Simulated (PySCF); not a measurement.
Gas-phase reaction: 3 AlF2 + 2 CF4 → 3 AlF3 + C2F5

Computed with PySCF and rigid-rotor harmonic-oscillator thermochemistry at 1 bar. † marks an energy on the PBE0/def2-TZVP geometry and frequencies. Open shells (unrestricted): AlF2 (multiplicity 2), C2F5 (multiplicity 2); the rest are closed-shell singlets. B3LYP is the form with VWN-RPA correlation. C2F5: computed as isolated molecules; such fragments, hydroxides, amides, oligomers or adducts are transient or little studied in the gas.

LDA/def2-TZVP† gives ΔH°(298 K) = -648 kJ.

Question: What do HF/def2-TZVP†, B3LYP/def2-TZVP†, BLYP/def2-TZVP† give?

Answer: HF/def2-TZVP†: -646 kJ; B3LYP/def2-TZVP†: -710 kJ; BLYP/def2-TZVP†: -699 kJ. For scale, ΔH°(298 K) is -648 kJ at this level, -731 kJ at ωB97M-V/def2-TZVP†, and runs from -736 to -600 kJ over the 18 levels computed.
